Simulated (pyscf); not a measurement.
H₃Si–O–SiH₃ + H₂S → H₃Si–SH + HO–SiH₃, a four-centre exchange (singlet surface; O–Si, H–S broken, S–Si, H–O formed). Structures and frequencies: ωB97X-D3(BJ)/def2-SVP in PySCF. Energies in eV from the separated reactants.

Small-basis levels: PySCF, no dispersion term, spherical d functions. AM1 to PM7: differences of heats of formation from MOPAC, which are fitted to 298 K values and so differ in kind from electronic energies by zero-point and thermal terms. Cost: rough CPU time at the saddle relative to B3LYP/6-31G*, from one job on a shared machine.

| level | barrier | reaction energy | cost |
|---|---|---|---|
| HF/3-21G | … | +1.01 | 0.07 |
| BP86/6-31G* | 1.19 | +0.42 | 2 |
| B3LYP/3-21G | … | +0.80 | 0.8 |
| B3LYP/6-31G* | 1.51 | +0.55 | 1 |
| M06-2X/6-31G* | 1.32 | +0.56 | 3 |
| B3LYP/6-311+G** | 1.49 | +0.47 | 2 |
| PM3 | 1.18 | +0.77 | – |
| PM6 | 1.25 | +1.03 | – |
| PM7 | 2.19 | +1.06 | – |
| ωB97M-D3(BJ)/def2-TZVP | … | +0.52 | – |

### Question
Some entries are withheld; supply them.

### Answer

- HF/3-21G, barrier: 1.24
- B3LYP/3-21G, barrier: 0.65
- ωB97M-D3(BJ)/def2-TZVP, barrier: 1.43

Against the last row the barrier runs from -0.78 (B3LYP/3-21G) to +0.76 eV (PM7). At B3LYP/3-21G this geometry lies under one side, so the entry may be no barrier of that level: it is a single point on another level's saddle. ωB97M-D3(BJ)/def2-TZVP has limits of its own. On the product side the descent ends in a complex (not fully relaxed), 0.22 eV under the separated species and 1.11 eV under the saddle at ωB97X-D3(BJ)/def2-TZVP. One saddle was located; it need not be the lowest between these sides.
